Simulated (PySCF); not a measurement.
**A small calculation by hand: oscillator strength and radiative lifetime**

CH5NSe, SMILES C[Se]N.

Geometry optimised at PBE-D3(BJ)/def2-SVP. Other conformers were not sampled.

PySCF with TDDFT-CAM-B3LYP/def2-SVPD puts the first singlet state with f over 0.02 at 5.76 eV (vertical), with the transition dipole (0.000, 0.000, 0.532) in atomic units.

Q: Find the oscillator strength, the wavelength and the radiative lifetime that this transition would have in vacuum if emission retraced absorption.

A: 
|μ|² = 0.2830 au, so |μ| = 1.35 D. ΔE = 5.76/27.211 = 0.2117 hartree. f = (2/3) ΔE |μ|² = 0.040 (the program prints 0.040).
λ = 1239.84/5.76 = 215 nm; ν = 46458 cm⁻¹.
Einstein's coefficient A = 0.6670 ν² f s⁻¹ (ν in cm⁻¹) = 5.7e7 s⁻¹, so τ = 1/A = 17 ns. This state is S3; the lower singlets have f = 0.000, 0.004. The figure is the radiative limit of this one transition; relaxation, internal conversion, crossing to triplets and a medium change what is measured.
